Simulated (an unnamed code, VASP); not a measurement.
## Cross-check of ZnH2S2 between VASP and the unnamed code

One calculation is typed for both programs; each brings its own data sets. How far apart do they land? Of the first pair: The structure shown is the start of the unnamed-code relaxation below; VASP solves that cell, so the two are compared at the walk's first step.

Calculated with the unnamed code; plane waves, with VASP 6.6.1 beside it; PBE.

## Step 1: Starting point

The cell holds 5 atoms: 1 Zn, 2 S and 2 H. Cell: a = 3.959 Å, b = 3.959 Å, c = 33.698 Å, α = 90.0°, β = 90.0°, γ = 120.0°. Vacuum lies along c. The height across the vacuum is the one that the program set for its solve, not the one typed.

## Step 2: unnamed code: relaxation, PBE

The unnamed code runs on its default PAW (the set named soft_2) files.

The two programs are compared at the cell with which this relaxation starts, whose forces are those of its first step.

Contents of input.yaml:

```yaml
crystal:
  lattice:
    - [3.95894339, 0.0, 0.0]
    - [-1.97947169, 3.42854555, 0.0]
    - [0.0, 0.0, 20.0492705]
  atoms:
    - { symbol: Zn, position: [0.33333333, 0.66666667, 0.5] }
    - { symbol: S, position: [0.0, 0.0, 0.56391922] }
    - { symbol: S, position: [0.66666667, 0.33333333, 0.43608078] }
    - { symbol: H, position: [0.0, 0.0, 0.62341655] }
    - { symbol: H, position: [0.66666667, 0.33333333, 0.37658345] }
  periodic: [true, true, false]
kpoints:
  mp_grid: { grid: [8, 8, 1] }
scf:
  occupations: { method: fermi_dirac, width: 0.05 }
hamiltonian:
  xc: pbe
  pseudopotentials: { kind: paw }
output:
  forces: true
  stress: true
relax:
  f_tol: 0.02
  max_steps: 50
  cell: {}
```

On the command line:

```bash
dft run input.yaml --threads 4 --pin off --max-ram 8192MiB --backend cpu --events-out ev --progress --plain --runs-dir out
```

Numbers of over 12 decimals in the logs are rounded to 6 here.

What it wrote:

```text
Warning: crystal.periodic: the lattice vector that does not repeat stood 0.000° off the slab's normal, 20.049 Å along it as the deck builds it. The run solves the slab on a vector along the normal, 33.698 Å long, with every atom where it was (on the deck's vector they left 15.10 Å outside them, and the widest stretch free of ions among them is 1.28 Å). A fractional position that the run reports is one of the run's ce [...]
crystal.periodic: the lattice vector that does not repeat stood 0.000° off the slab's normal, 20.049 Å along it as the deck builds it. The run solves the slab on a vector along the normal, 33.698 Å long, with every atom where it was (on the deck's vector they left 15.10 Å outside them, and the widest stretch free of ions among them is 1.28 Å). A fractional position that the run reports is one of the run's cell, which [...]
Engine: dft, x86_64-unknown-linux-gnu
Pseudopotentials: kind: paw
Pseudopotential: Zn, paw, valence charge 12, recommended cutoff 420 eV (normal), Zn.paw
Pseudopotential: S, paw, valence charge 6, recommended cutoff 420 eV (normal), S.paw
Pseudopotential: H, paw, valence charge 1, recommended cutoff 420 eV (normal), H.paw
Functional definition: PBE
  parameter kappa = 0.804
  parameter beta = 0.066725
  exchange = pbe_x(kappa = kappa, mu = beta*pi^2/3)
  correlation = pbe_c(beta = beta)
Crystal: 5 atoms, lattice volume = 457.392 Å³
Basis set: ecut = 420 eV, 9005 PW (Γ), exchange–correlation on 54×54×480 points (8 copies of the dense FFT grid, shifted against one another)
Bands: 18, of which v1, the nominal top of the filled ones, is band 13 counted from 1 (12 counted from 0)
Symmetry: 12 space group operations
Space group: P-3m1 (ITA 164), of the structure as read, at distance tolerance 7.7e-5 Å
k-points: 10 of 64
Non-local potential: Zn, projectors of the file, l = 0: 2, l = 1: 2, l = 2: 3, l = 3: 1
Non-local potential: S, projectors of the file, l = 0: 2, l = 1: 2, l = 2: 2
Non-local potential: H, projectors of the file, l = 0: 2, l = 1: 1
PAW form: soft (Blöchl's): semilocal exchange-correlation on the pseudo side does not see the compensation charge
PAW one-centre angular grid: Zn, 590 points (default); XC on 64 Gauss nodes
PAW one-centre angular grid: S, 110 points (default); XC on 64 Gauss nodes
PAW one-centre angular grid: H, 110 points (default); XC on 64 Gauss nodes
Initial density: superposition of atomic densities (neutral atoms: chi_scale 0, normalization atom), corrected by the library's trained network
Initial wavefunctions: pseudopotential atomic-orbital guess
Functional: x = pbe(κ = 0.804, μ = 0.219515), c = pbe(β = 0.066725)
[...]
SCF iter   3: F=—  HF=-5156.127687 eV  |F-HF|=—  |Δ(HF+E_count)|=   3.37e-3  Δρ=1.26e-3  dr2=5.26e-3  ethr=1.27e-4  ⟨swp⟩=2.6  Hψ=364  notcnv=0  defer=1
SCF iter   4: F=—  HF=-5156.127107 eV  |F-HF|=—  |Δ(HF+E_count)|=   5.80e-4  Δρ=2.05e-4  dr2=3.00e-4  ethr=2.02e-5  ⟨swp⟩=2.3  Hψ=296  notcnv=0  defer=1
SCF iter   5: F=—  HF=-5156.127104 eV  |F-HF|=—  |Δ(HF+E_count)|=   3.44e-6  Δρ=1.24e-4  dr2=5.58e-5  ethr=1.15e-6  ⟨swp⟩=2.5  Hψ=341  notcnv=0  defer=2
SCF iter   6: F=—  HF=-5156.127086 eV  |F-HF|=—  |Δ(HF+E_count)|=   1.79e-5  Δρ=3.73e-5  dr2=5.28e-6  ethr=2.15e-7  ⟨swp⟩=2.6  Hψ=319  notcnv=0  defer=2
SCF iter   7: F=-5156.127086 eV  HF=-5156.127086 eV  |F-HF|=4.43e-7  |Δ(HF+E_count)|=   9.39e-8  Δρ=8.74e-6  dr2=2.78e-7  ethr=1.92e-9  ⟨swp⟩=4.5  Hψ=895  notcnv=0
SCF 3 converged in 7 iterations: F = -5156.127086 eV  dr2 = 2.78e-7
relax step   3: F+E_penalty+E_count = -5156.12708620 eV  Δ(F+E_penalty+E_count) = -2.573e-1 eV  max|allowed force component| = 7.236e-1 eV/Å  Δτ_max = 0.1813 Å  P = -0.364 N/m  Ω = 446.726 Å³  energy of the carried Pulay correction = +1.257e-3 eV  fix = [c, alpha, beta]  reactions: c -0.000 N/m  (7 SCF iters, dr2 threshold 5.00e-7 eV, accepted)
[...]
relax step   4: F+E_penalty+E_count = -5156.14265184 eV  Δ(F+E_penalty+E_count) = -1.557e-2 eV  max|allowed force component| = 1.812e-1 eV/Å  Δτ_max = 0.0112 Å  P = -0.106 N/m  Ω = 444.682 Å³  energy of the carried Pulay correction = +1.501e-3 eV  fix = [c, alpha, beta]  reactions: c -0.000 N/m  (5 SCF iters, dr2 threshold 5.00e-7 eV, accepted)
[...]
relax step   5: F+E_penalty+E_count = -5156.14383742 eV  Δ(F+E_penalty+E_count) = -1.186e-3 eV  max|allowed force component| = 3.162e-3 eV/Å  Δτ_max = 0.0041 Å  P = -0.001 N/m  Ω = 443.828 Å³  energy of the carried Pulay correction = +1.604e-3 eV  fix = [c, alpha, beta]  reactions: c -0.000 N/m  (5 SCF iters, dr2 threshold 5.00e-7 eV, accepted)
[...]
relax step   6: F+E_penalty+E_count = -5156.14254847 eV  Δ(F+E_penalty+E_count) = +1.289e-3 eV  max|allowed force component| = 2.449e-3 eV/Å  Δτ_max = 0.0000 Å  P = -0.016 N/m  Ω = 443.828 Å³  fix = [c, alpha, beta]  reactions: c -0.000 N/m  stress off target by 1.62e-2 N/m on what of the cell is left free  SCF on the basis re-selected at this cell (its energy is not comparable with the rows above)  (7 SCF iters)
basis re-selected at this cell: Δ(F+E_penalty+E_count) = +1.289e-3 eV, ΔP = -0.015 N/m vs the last step (what re-selecting the basis moved, of the pressure what is left beyond the Pulay correction that the steps carried, after the strain that the cell walked since its last selection, with what the two solves' SCF thresholds leave and, on support functions, any second-order correction that the steps lacked; it is no m [...]
SCF converged after 7 iterations
Free energy (F): -5156.142548 eV
Harris-Foulkes:  -5156.142548 eV  (|F-HF|=2.73e-12)
Internal energy: -5156.142548 eV  (E = F + TS)
E sigma→0 (E₀):  -5156.142548 eV
Fermi energy:    -3.189213 eV
--- Per-component energies (eV) ---
  E_band       = -259.840417
  E_kinetic    = 370.262382
  E_local      = -35169.431143  (includes V_loc(G=0)·N_el)
  E_nonlocal   = 677.567083
  E_hartree    = 17261.608874
  E_xc         = -347.361768
  E_vxc        = -247.351831  (∫ρ·V_xc dr)
  E_paw        = -3033.079288  (= ΣΔE_a)
  E_vpaw       = -414.101902  (= ΣTr[D̂ρ^β])
  E_aug_tail   = -0.002727  (compensation charges beyond the density's cutoff)
  E_ewald      = 15084.294038
  E_smearing   = -0.000000  (= −TS)
  E_closure    = 0.000000  (closes the sum)
  Σ components = -5156.142548   (vs F -5156.142548, Δ=0.00e0)
--- Forces (eV/Å), atoms counted from 1 ---
  atom   1  Zn     0.00000000     0.00000000     0.00000000
  atom   2  S      0.00000000     0.00000000     0.00114849
  atom   3  S      0.00000000    -0.00000000    -0.00114849
  atom   4  H      0.00000000    -0.00000000    -0.00244948
  atom   5  H     -0.00000000     0.00000000     0.00244948
  max |Σ_I F_I| component: 1.84e-17 eV/Å
--- 2D stress c σ (N/m, compression-positive) ---
       -0.016246       0.000000      -0.000000
        0.000000      -0.016246      -0.000000
       -0.000000      -0.000000      -0.000000
  P = ½ c Tr σ = -0.0162 N/m
--- Relaxed structure (5 steps of the walk, 5 accepted, 1 SCFs on fresh bases) ---
  F+E_penalty+E_count = -5156.14254847 eV   max|allowed force component| = 2.449e-3 eV/Å   (the final SCF, on the basis selected at the relaxed cell)
  cell:  # Å, volume = 443.8277 Å³
    - [3.899798, -2.8436240413761324e-9, 0]
    - [-1.949899, 3.377324, 0]
    - [0, 0, 33.697647]
  atoms:
    - { symbol: Zn, position: [0.333333, 0.666667, 0.297488] }
    - { symbol: S, position: [-1.6283270905137166e-17, -4.625929262378313e-17, 0.333027] }
    - { symbol: S, position: [0.666667, 0.333333, 0.261949] }
    - { symbol: H, position: [-1.6283270905137162e-17, -4.625929262378313e-17, 0.373233] }
    - { symbol: H, position: [0.666667, 0.333333, 0.221743] }
```

It took 7.8 s on 4 threads of AMD EPYC 7R43 (Zen 3), shared host; peak memory 0.79 GiB.

## Step 3: VASP: single point, PBE, start cell, pair 1

The same cell, functional, mesh and smearing now go to VASP, with its own data sets.

Lines of VASP's logs that name or quote its potential files are left out.

Contents of INCAR:

```
SYSTEM = ZnH2S2
PREC = Accurate
ENCUT = 400
EDIFF = 1E-06
NELM = 120
ISMEAR = -1
SIGMA = 0.05
LREAL = .FALSE.
ALGO = Normal
GGA = PE
NBANDS = 19
LORBIT = 11
LWAVE = .FALSE.
LCHARG = .FALSE.
ISIF = 2
LDIPOL = .TRUE.
IDIPOL = 3
DIPOL = 0.5 0.5 0.297
LVHAR = .TRUE.
LASPH = .TRUE.
GGA_COMPAT = .FALSE.
EFERMI = MIDGAP
NELMDL = -8
KPAR = 2
```

Contents of POSCAR:

```
ZnH2S2
1.0
    3.9589430000      0.0000000000      0.0000000000
   -1.9794720000      3.4285460000      0.0000000000
    0.0000000000      0.0000000000     33.6976470000
Zn S H
1 2 2
Direct
    0.3333333689      0.6666665694      0.2974876851
    0.0000000000      0.0000000000      0.3355180556
    0.6666668837      0.3333334306      0.2594573443
    0.0000000000      0.0000000000      0.3709175006
    0.6666668837      0.3333334306      0.2240578697
```

Contents of KPOINTS:

```
Automatic mesh
0
Gamma
8 8 1
0 0 0
```

The projector-augmented-wave data sets are Zn, S and H (PBE family, release 64).

On the command line:

```bash
mpirun -np 2 vasp_std
```

What it wrote:

```text
[banner, memory and clock lines left out]
running    2 mpi-ranks, on    1 nodes
 distrk:  each k-point on    1 cores,    2 groups
 distr:  one band on    1 cores,    1 groups

 POSCAR found type information on POSCAR ZnS H
 POSCAR found :  3 types and       5 ions
 LDA part: xc-table for (Slater+PW92), standard interpolation
 POSCAR, INCAR and KPOINTS ok, starting setup
 FFT: planning ... GRIDC
 FFT: planning ... GRID_SOFT
 FFT: planning ... GRID
 WAVECAR not read
 entering main loop
       N       E                     dE             d eps       ncg     rms          rms(c)
DAV:   1     0.152008745400E+03    0.15201E+03   -0.76944E+03   396   0.778E+02
DAV:   2     0.623393447245E+01   -0.14577E+03   -0.14017E+03   528   0.196E+02
DAV:   3    -0.171481415297E+02   -0.23382E+02   -0.23314E+02   456   0.792E+01
DAV:   4    -0.179359944868E+02   -0.78785E+00   -0.78680E+00   506   0.166E+01
DAV:   5    -0.179470884614E+02   -0.11094E-01   -0.11092E-01   517   0.208E+00
DAV:   6    -0.179474977329E+02   -0.40927E-03   -0.40926E-03   512   0.378E-01
DAV:   7    -0.179475203308E+02   -0.22598E-04   -0.22598E-04   538   0.829E-02
DAV:   8    -0.179475217377E+02   -0.14069E-05   -0.14069E-05   584   0.189E-02    0.144E+01
DAV:   9    -0.166873962698E+02    0.12601E+01   -0.26930E+00   558   0.355E+01    0.910E+00
DAV:  10    -0.165201839189E+02    0.16721E+00   -0.18819E+00   511   0.886E+00    0.262E+00
DAV:  11    -0.164847294505E+02    0.35454E-01   -0.16401E-01   527   0.378E+00    0.992E-01
DAV:  12    -0.164743903652E+02    0.10339E-01   -0.42779E-02   514   0.238E+00    0.379E-01
DAV:  13    -0.164719739092E+02    0.24165E-02   -0.79237E-03   535   0.195E+00    0.161E-01
DAV:  14    -0.164713929148E+02    0.58099E-03   -0.20442E-03   541   0.739E-01    0.692E-02
[...]
DAV:  20    -0.164717034959E+02   -0.10469E-03   -0.73457E-06   519   0.433E-02    0.498E-03
DAV:  21    -0.164718428019E+02   -0.13931E-03   -0.71285E-06   469   0.204E-02    0.335E-03
DAV:  22    -0.164718935458E+02   -0.50744E-04   -0.13024E-06   436   0.640E-03    0.161E-03
DAV:  23    -0.164719352788E+02   -0.41733E-04   -0.18739E-06   380   0.530E-03    0.731E-04
DAV:  24    -0.164719467060E+02   -0.11427E-04   -0.46275E-07   406   0.249E-03    0.893E-04
DAV:  25    -0.164719504722E+02   -0.37662E-05   -0.69150E-08   392   0.267E-03    0.288E-04
DAV:  26    -0.164719521087E+02   -0.16365E-05   -0.47083E-08   364   0.131E-03    0.353E-04
DAV:  27    -0.164719527500E+02   -0.64128E-06   -0.78721E-09   369   0.480E-04
   1 F= -.16471953E+02 E0= -.16471953E+02  d E =-.127687E-11
```

(Continued in part 2 of 2.)

[Lines on the potential files, build, host, timing and source positions are cut from VASP's logs without a mark.]

[Logs are printed without paths, hosts, clocks, repeated set-up lines and the standing remarks that a program may print on its own settings, such as how far it seeks lower states.]

[Hosts, paths, dates, database ids (printed as entryN), source tags and the programs' standing remarks are cut or masked in the printed files.]

[VASP runs that did not converge can be left out without a line of their own.]
